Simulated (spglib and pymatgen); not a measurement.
**ErSb in Fm-3m**

Space group Fm-3m (No. 225); a = 6.1408 Å, b = 6.1408 Å, c = 6.1408 Å, α = 90.00°, β = 90.00°, γ = 90.00°

```csv
atom,site,symmetry,x,y,z
Er,4a,m-3m,0.0000,0.0000,0.0000
Sb,4b,m-3m,0.5000,0.5000,0.5000
```

The cell is strained by +2 % along [111]; perpendicular directions and fractional coordinates are kept.

### Question
What space group results, and how do the sites split?

### Answer
Trigonal, point group -3m (order 12, from 48), Pearson symbol hR2. (No energy is implied.) Sites in one of the equivalent settings:

Space group R-3m, hexagonal axes (No. 166); a = 4.342 Å, b = 4.342 Å, c = 10.849 Å, α = 90.00°, β = 90.00°, γ = 120.00°

```json
[
 {"atom": "Er", "site": "3a", "symmetry": "-3m", "x": "0.0000", "y": "0.0000", "z": "0.0000"},
 {"atom": "Sb", "site": "3b", "symmetry": "-3m", "x": "0.0000", "y": "0.0000", "z": "0.5000"}
]
```

Structure: Materials Project mp-2191, relaxed with DFT. By spglib and pymatgen, symprec 0.01 Å.
